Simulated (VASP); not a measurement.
# CrInF2: structure and properties in VASP, part 3 of 6

Aim: relax CrInF2, then compute properties on the relaxed cell. The cell is invented: other elements were put on sites of a known structure type. It may not be a known or stable phase.

VASP 6.6.1, plane waves and PAW; the level of theory is named at each step.

Still holding for the runs below: The cell holds one magnetic atom, so no antiferromagnetic order fits into it. The k-mesh is coarse for a metal. Oxides and halides of Cr are often magnetic insulators, and a metal at this level, without U or exact exchange, may be an artefact.

So far, moment of the cell, from the last line of the log (μB): step 2 (rough relaxation of the start cell) 4.62; step 3 (full relaxation (BEEF-vdW)) 4.48. The relaxed cell has a = 2.971, c = 7.636 Å (conventional setting).

### Step 4. Second relaxation

Level of this step: BEEF-vdW, spin-polarised from a ferromagnetic start (one magnetic atom a cell); plane waves and PAW (Cr_pv, In_d, F); invented cell (VASP).

A relaxation keeps the plane waves of the cell it began with, so it is repeated from the new cell, on a basis made for it. The mesh changes with the cell too.

INCAR

```
SYSTEM = CrInF2
PREC = Accurate
ENCUT = 520
EDIFF = 1E-06
NELM = 100
ISMEAR = 0
SIGMA = 0.05
LREAL = .FALSE.
ALGO = Normal
GGA = BF
LUSE_VDW = .TRUE.
ZAB_VDW = -1.8867
LASPH = .TRUE.
NBANDS = 27
ISPIN = 2
MAGMOM = 3 0 0 0
LMAXMIX = 4
LORBIT = 11
LWAVE = .FALSE.
LCHARG = .FALSE.
KPAR = 2
IBRION = 2
NSW = 60
ISIF = 3
EDIFFG = -0.01
```

POSCAR

```
CrInF2
1.0
    2.9710414676      0.0000000000      0.0000000000
    0.0000000000      2.9710414676      0.0000000000
    0.0000000000      0.0000000000      7.6363002632
Cr In F
1 1 2
Direct
    0.0000000000      0.0000000000      0.0000000000
    0.0000000000      0.0000000000      0.5000000000
    0.5000000000      0.5000000000      0.1615299455
    0.5000000000      0.5000000000      0.8384700545
```

KPOINTS

```
Automatic mesh
0
Gamma
8 8 3
0 0 0
```

Potentials, in the order of the species: Cr_pv, In_d and F (PBE family, release 64).

The run is started by

```sh
> mpirun -np 2 vasp_std
```

Log:

```text
[... set-up lines as in an earlier step ...]
 entering main loop
       N       E                     dE             d eps       ncg     rms          rms(c)
DAV:   1     0.470784467729E+03    0.47078E+03   -0.20828E+04  3288   0.179E+03
DAV:   2     0.395195487582E+02   -0.43126E+03   -0.41106E+03  3487   0.477E+02
DAV:   3    -0.111555893568E+02   -0.50675E+02   -0.49733E+02  3672   0.170E+02
DAV:   4    -0.130505710743E+02   -0.18950E+01   -0.18852E+01  3681   0.339E+01
DAV:   5    -0.131257493025E+02   -0.75178E-01   -0.75137E-01  4392   0.649E+00    0.124E+01
DAV:   6    -0.140614002148E+02   -0.93565E+00   -0.55679E+01  3679   0.321E+01    0.196E+01
DAV:   7    -0.113699246336E+02    0.26915E+01   -0.42380E+00  3625   0.221E+01    0.916E+00
DAV:   8    -0.108717501163E+02    0.49817E+00   -0.27082E+00  4052   0.847E+00    0.368E+00
DAV:   9    -0.109409217018E+02   -0.69172E-01   -0.17116E-01  3448   0.265E+00    0.176E+00
DAV:  10    -0.109923968804E+02   -0.51475E-01   -0.40565E-01  3604   0.278E+00    0.309E+00
DAV:  11    -0.109372578329E+02    0.55139E-01   -0.33688E-01  3724   0.250E+00    0.152E+00
DAV:  12    -0.109301614709E+02    0.70964E-02   -0.44102E-02  3438   0.880E-01    0.510E-01
DAV:  13    -0.109313007350E+02   -0.11393E-02   -0.69871E-03  3517   0.410E-01    0.273E-01
DAV:  14    -0.109316314382E+02   -0.33070E-03   -0.93562E-04  3726   0.211E-01    0.133E-01
DAV:  15    -0.109318498675E+02   -0.21843E-03   -0.17859E-04  3891   0.992E-02    0.943E-02
DAV:  16    -0.109320320939E+02   -0.18223E-03   -0.27796E-04  3492   0.987E-02    0.102E-01
DAV:  17    -0.109320181665E+02    0.13927E-04   -0.11928E-04  3842   0.409E-02    0.421E-02
DAV:  18    -0.109320284936E+02   -0.10327E-04   -0.59494E-05  3525   0.290E-02    0.124E-02
DAV:  19    -0.109320321014E+02   -0.36078E-05   -0.15767E-05  3174   0.168E-02    0.894E-03
DAV:  20    -0.109320310290E+02    0.10724E-05   -0.29174E-06  2700   0.988E-03    0.658E-03
DAV:  21    -0.109320307331E+02    0.29593E-06   -0.70864E-07  2214   0.542E-03
   1 F= -.10932031E+02 E0= -.10928120E+02  d E =-.109320E+02  mag=     4.5117
 curvature:   0.00 expect dE= 0.000E+00 dE for cont linesearch  0.000E+00
 trial: gam= 0.00000 g(F)=  0.477E-03 g(S)=  0.344E-04 ort = 0.000E+00 (trialstep = 0.100E+01)
 search vector abs. value=  0.512E-03
 bond charge predicted
       N       E                     dE             d eps       ncg     rms          rms(c)
DAV:   1    -0.109327114790E+02   -0.68045E-03   -0.18413E-01  3279   0.294E+00    0.307E-01
DAV:   2    -0.109380222193E+02   -0.53107E-02   -0.32820E-02  3483   0.809E-01    0.135E+00
DAV:   3    -0.109323690313E+02    0.56532E-02   -0.20998E-02  3580   0.530E-01    0.663E-02
DAV:   4    -0.109324032976E+02   -0.34266E-04   -0.18915E-04  3393   0.120E-01    0.287E-02
DAV:   5    -0.109324030249E+02    0.27268E-06   -0.34274E-05  3853   0.515E-02    0.226E-02
DAV:   6    -0.109324039290E+02   -0.90414E-06   -0.41312E-06  3020   0.160E-02
   2 F= -.10932404E+02 E0= -.10928510E+02  d E =-.373196E-03  mag=     4.5142
[...]
3 F= -.10932542E+02 E0= -.10928678E+02  d E =-.511476E-03  mag=     4.5168
[...]
4 F= -.10932844E+02 E0= -.10929017E+02  d E =-.301774E-03  mag=     4.5201
[...]
5 F= -.10933026E+02 E0= -.10929249E+02  d E =-.483930E-03  mag=     4.5258
[...]
6 F= -.10933286E+02 E0= -.10929535E+02  d E =-.259831E-03  mag=     4.5317
[...]
7 F= -.10933617E+02 E0= -.10929927E+02  d E =-.591182E-03  mag=     4.5457
[...]
8 F= -.10933656E+02 E0= -.10929947E+02  d E =-.386728E-04  mag=     4.5453
 trial-energy change:   -0.000039  1 .order    0.000004   -0.000094    0.000102
 step:   0.9147(harm=  0.5981)  dis= 0.00004  next Energy=   -10.933669 (dE=-0.515E-04)
 bond charge predicted
       N       E                     dE             d eps       ncg     rms          rms(c)
DAV:   1    -0.109339051188E+02   -0.24828E-03   -0.37070E-03  3354   0.643E-01    0.185E-01
DAV:   2    -0.109347297651E+02   -0.82465E-03   -0.88207E-03  3662   0.406E-01    0.484E-01
DAV:   3    -0.109336600467E+02    0.10697E-02   -0.41175E-03  3702   0.263E-01    0.313E-02
DAV:   4    -0.109336553847E+02    0.46621E-05   -0.10802E-04  3953   0.576E-02    0.186E-02
DAV:   5    -0.109336521464E+02    0.32382E-05   -0.18620E-05  3302   0.309E-02    0.100E-02
DAV:   6    -0.109336513956E+02    0.75082E-06   -0.18913E-06  2119   0.747E-03
   9 F= -.10933651E+02 E0= -.10929958E+02  d E =-.340737E-04  mag=     4.5461
 curvature:  -0.24 expect dE=-0.169E-05 dE for cont linesearch -0.159E-05
 trial: gam=-0.19670 g(F)=  0.403E-06 g(S)=  0.672E-05 ort = 0.230E-04 (trialstep = 0.118E+01)
 search vector abs. value=  0.113E-05
 reached required accuracy - stopping structural energy minimisation
```

The job ended after 14 min (2 MPI ranks of AMD EPYC 7R43, shared host; peak memory 0.92 GiB; 28 min of CPU time).

OUTCAR, selected parts (step 4):

```text
  LATTYP: Found a simple tetragonal cell.
 ALAT       =     2.9710414676
 C/A-ratio  =     2.5702435817

The static configuration has the point symmetry D_4h.

 Found     30 irreducible k-points:

   k-points           NKPTS =     30   k-points in BZ     NKDIM =     30   number of bands    NBANDS=     27

   dimension x,y,z NGX =    24 NGY =   24 NGZ =   60
   dimension x,y,z NGXF=    48 NGYF=   48 NGZF=  120

   ENCUT  =  520.0 eV  38.22 Ry    6.18 a.u.   5.52  5.52 14.20*2*pi/ulx,y,z

   NELECT =      39.0000    total number of electrons

 E-fermi :   4.9605

 spin component 1
 k-point     1 :       0.0000    0.0000    0.0000
  band No.  band energies     occupation
    ...
     16       0.2158      1.00000
     17       0.2158      1.00000
     18       2.7786      1.00000
     19       3.9317      1.00000
     20       4.7934      1.00000
     21       5.0184      0.05103
     22       5.0612      0.00221
     23       5.0612      0.00221
     24       5.8567      0.00000
     25      11.3478      0.00000
    ...

 k-point     2 :       0.1250    0.0000    0.0000
  band No.  band energies     occupation
    ...
     17       0.3411      1.00000
     18       2.9873      1.00000
     19       3.9485      1.00000
     20       4.6424      1.00000
     21       4.8053      0.99999
     22       5.0011      0.12580
     23       5.5549      0.00000
     24       6.2684      0.00000
     25      11.3266      0.00000
     26      11.3511      0.00000
    ...

 k-point     3 :       0.2500    0.0000    0.0000
  band No.  band energies     occupation
    ...
     18       3.3154      1.00000
     19       4.1112      1.00000
     20       4.3611      1.00000
     21       4.8380      0.99974
     22       4.8490      0.99920
     23       6.2483      0.00000
     24       7.2627      0.00000
     25       7.8885      0.00000
     26      11.3481      0.00000
     27      13.1793      0.00000

 k-point     4 :       0.3750    0.0000    0.0000
  band No.  band energies     occupation
    ...
     19       4.2132      1.00000
     20       4.5024      1.00000
     21       4.6854      1.00000
     22       4.8359      0.99979
     23       4.8763      0.99142
     24       7.0637      0.00000
     25       8.7288      0.00000
     26      11.3463      0.00000
     27      12.9039      0.00000

Total vdW correction in eV:      7.5412648

  Total        0.0149800      0.0149800      0.0104200      0.0000000      0.0000000     -0.0000000
  in kB        0.3590804      0.3590804      0.2497752      0.0000000      0.0000000     -0.0000000
  external PRESSURE =       0.3226453 kB  Pullay stress =       0.0000000 kB

  energy-cutoff  :      520.00
  volume of cell :       66.84
      direct lattice vectors                 reciprocal lattice vectors
     2.973522547  0.000000000  0.000000000     0.336301469  0.000000000 -0.000000000
     0.000000000  2.973522547  0.000000000    -0.000000000  0.336301469 -0.000000000
     0.000000000  0.000000000  7.559399906    -0.000000000 -0.000000000  0.132285633

 POSITION                                       TOTAL-FORCE (eV/Angst)
 -----------------------------------------------------------------------------------
      0.00000      0.00000      0.00000        -0.000000     -0.000000      0.000000
      0.00000      0.00000      3.77970        -0.000000      0.000000      0.000000
      1.48676      1.48676      1.24604        -0.000000     -0.000000     -0.002044
      1.48676      1.48676      6.31336         0.000000      0.000000      0.002044
 -----------------------------------------------------------------------------------
    total drift:                                0.000000     -0.000000      0.000000

  FREE ENERGIE OF THE ION-ELECTRON SYSTEM (eV)
  ---------------------------------------------------
  free  energy   TOTEN  =       -10.9336513956 eV

  energy  without entropy=      -10.9262648472  energy(sigma->0) =      -10.92995812

Total vdW correction in eV:      7.5412482

 total charge
# of ion       s       p       d       tot
------------------------------------------
    1        0.120   6.066   4.188  10.374
    2        1.086   0.424   9.842  11.352
    3        1.744   4.328   0.000   6.073
    4        1.744   4.328   0.000   6.073
--------------------------------------------------
tot          4.695  15.146  14.030  33.871

 magnetization (x)
# of ion       s       p       d       tot
------------------------------------------
    1        0.038   0.023   3.994   4.055
    2        0.003   0.039   0.002   0.044
    3        0.008   0.018   0.000   0.026
    4        0.008   0.018   0.000   0.026
--------------------------------------------------
tot          0.057   0.097   3.995   4.150

[... 2 parts as in an earlier step ...]

[... 11 further parts left out ...]
```

CONTCAR:

```
CrInF2
   1.00000000000000
     2.9735225466139608    0.0000000000000000    0.0000000000000000
     0.0000000000000000    2.9735225466139608    0.0000000000000000
     0.0000000000000000    0.0000000000000000    7.5593999056111052
  Cr              In              F
     1     1     2
Direct
     0.0000000000000000    0.0000000000000000    0.0000000000000000
     0.0000000000000000    0.0000000000000000    0.5000000000000000
     0.5000000000000000    0.5000000000000000    0.1648336686442410
     0.5000000000000000    0.5000000000000000    0.8351663313557589
```

Relaxation path:

| step | energy less that of the first step (eV) | largest force (eV/Å) | pressure (GPa) | volume (Å³) |
| --- | --- | --- | --- | --- |
| 1 | 0.0000 | 0.0703 | 0.05 | 67.41 |
| 2 | -0.0004 | 0.0439 | -0.10 | 67.46 |
| 3 | -0.0005 | 0.0170 | -0.18 | 67.52 |
| 4 | -0.0008 | 0.0097 | -0.09 | 67.33 |
| 5 | -0.0010 | 0.0022 | 0.10 | 66.98 |
| 6 | -0.0013 | 0.0006 | 0.16 | 66.92 |
| 7 | -0.0016 | 0.0024 | 0.11 | 66.74 |
| 8 | -0.0016 | 0.0034 | -0.12 | 66.88 |
| 9 | -0.0016 | 0.0020 | 0.03 | 66.84 |

| conventional cell, symmetrised | before | after | change |
| --- | --- | --- | --- |
| a (Å) | 2.971 | 2.974 | +0.1 % |
| b (Å) | 2.971 | 2.974 | +0.1 % |
| c (Å) | 7.636 | 7.559 | -1.0 % |
| volume (Å³/atom) | 16.85 | 16.71 | -0.8 % |

The atoms that moved most (Å, as changes of fractional coordinates times the final cell):

| atom | dx | dy | dz | length |
| --- | --- | --- | --- | --- |
| F4 | 0.000 | 0.000 | -0.025 | 0.025 |
| F3 | 0.000 | 0.000 | 0.025 | 0.025 |

Final coordinates:

```xyz
4
Lattice="2.9735 0.0000 0.0000 0.0000 2.9735 0.0000 0.0000 0.0000 7.5594" Properties=species:S:1:pos:R:3 pbc="T T T"
Cr    0.0000    0.0000    0.0000
In    0.0000    0.0000    3.7797
F     1.4868    1.4868    1.2460
F     1.4868    1.4868    6.3134
```

Numbers from this step:

| Property | Result |
| --- | --- |
| irreducible k-points | 30 |
| free energy (TOTEN) | -10.93 eV |
| energy at zero smearing | -10.93 eV |
| Fermi energy | 4.960 eV |
| pressure | 0.03226 GPa |
| moment of the cell, from the last line of the log | 4.546 μB |
| SCF cycles over all ionic steps | 83 |

It ends with a largest force of 0.002 eV/Å and a pressure of 0.03 GPa.

(Continued in part 4 of 6.)

[Lines on the potential files, build, host, timing and source positions are cut from VASP's logs without a mark.]

[Logs are printed without paths, hosts, clocks, repeated set-up lines and the standing remarks that a program may print on its own settings, such as how far it seeks lower states.]

[Hosts, paths, dates, database ids (printed as entryN), source tags and the programs' standing remarks are cut or masked in the printed files.]

[A measured line is paired with the nearest computed mode of its activity, which favours agreement.]

[In band tables of VASP the shares of atoms and orbitals are scaled to a sum of 1 inside the atoms' spheres.]
